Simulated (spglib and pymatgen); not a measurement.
## TmSbRh structure problem

Given:

```yaml
crystal:
  lattice:
    - [7.05197, 0.00000, 0.00000]
    - [0.00000, 4.52021, 0.00000]
    - [0.00000, 0.00000, 7.73887]
  atoms:
    - { symbol: Tm, position: [0.50946, 0.25000, 0.79773] }
    - { symbol: Tm, position: [0.49054, 0.75000, 0.20227] }
    - { symbol: Tm, position: [0.99054, 0.75000, 0.29773] }
    - { symbol: Tm, position: [0.00946, 0.25000, 0.70227] }
    - { symbol: Sb, position: [0.69617, 0.25000, 0.40768] }
    - { symbol: Sb, position: [0.30383, 0.75000, 0.59232] }
    - { symbol: Sb, position: [0.80383, 0.75000, 0.90768] }
    - { symbol: Sb, position: [0.19617, 0.25000, 0.09232] }
    - { symbol: Rh, position: [0.80401, 0.25000, 0.08031] }
    - { symbol: Rh, position: [0.19599, 0.75000, 0.91969] }
    - { symbol: Rh, position: [0.69599, 0.75000, 0.58031] }
    - { symbol: Rh, position: [0.30401, 0.25000, 0.41969] }
```

Determine the space group and list the independent atoms.

Orthorhombic, point group mmm, Pearson symbol oP12; the primitive cell holds 12 atoms. Sites, in one of the equivalent choices of origin:

Space group Pnma (No. 62); a = 7.052 Å, b = 4.520 Å, c = 7.739 Å, α = β = γ = 90.00°

```csv
atom,site,symmetry,x,y,z
Tm,4c,.m.,0.0095,0.2500,0.7023
Sb,4c,.m.,0.1962,0.2500,0.0923
Rh,4c,.m.,0.3040,0.2500,0.4197
```

Coordinates from mp-1207702 of the Materials Project (computed, not measured). By spglib and pymatgen, symprec 0.01 Å.
